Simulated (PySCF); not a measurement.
Gas-phase reaction: 2 GeO₂ + 3 F₂ → 2 GeF₃ + 4 O

Energies from PySCF, thermal terms from the rigid-rotor harmonic-oscillator model, ideal gas at 1 bar. † marks an energy on the PBE0/def2-TZVP geometry and frequencies; other levels use their own. MP2 and CCSD(T) freeze the core. 6-31G* has spherical d functions here. Open shells (unrestricted): GeF₃ (multiplicity 2), O (multiplicity 3, electronic degeneracy 9); the rest are closed-shell singlets. Spin-orbit splitting is ignored; it lowers the true energy and changes the entropy of O. Ge: all electrons, no relativistic terms. GeO₂, GeF₃: computed as isolated molecules; such fragments, hydroxides, amides, oligomers or adducts are transient or little studied in the gas. MP2 isn't extrapolated to the basis-set limit; its ΔH°(298 K) is -409.2 kJ in def2-SVP and -295.6 kJ in def2-TZVPP. CCSD(T) isn't extrapolated to the basis-set limit; its ΔH°(298 K) is -477.0 kJ in def2-SVP and -395.4 kJ in def2-TZVPP. The harmonic model lacks anharmonicity and excited electronic states, which grow with temperature; levels with a mode under 35 cm⁻¹ are left out. Warning, large T1 diagnostic: GeO₂ (CCSD(T)/def2-SVP†).

| level | ΔE electronic, kJ | ΔH°(298 K), kJ | ΔS°(298 K), J/K | ΔG°(800 K), kJ |
|---|---|---|---|---|
| CCSD(T)/def2-SVP† | -467 | -477 | 152 | -606 |
| HF/6-31G* | -1613 | -1624 | 146 | -1749 |
| HF/def2-TZVP† | -1589 | -1600 | 152 | -1729 |
| MP2/def2-TZVPP† | -285 | -296 | 152 | -425 |
| PBE/def2-TZVP† | -84 | -94 | 152 | -224 |
| PBE0/def2-QZVP† | -397 | -408 | 152 | -537 |
| PBE0/def2-TZVP | -388 | -398 | 152 | -527 |
| r2SCAN/def2-TZVP† | -338 | -348 | 152 | -477 |
| ωB97X-V/def2-TZVP† | -375 | -385 | 152 | -515 |
ΔH° is lowest at HF/6-31G* and highest at PBE/def2-TZVP†. No reference value is set beside these.
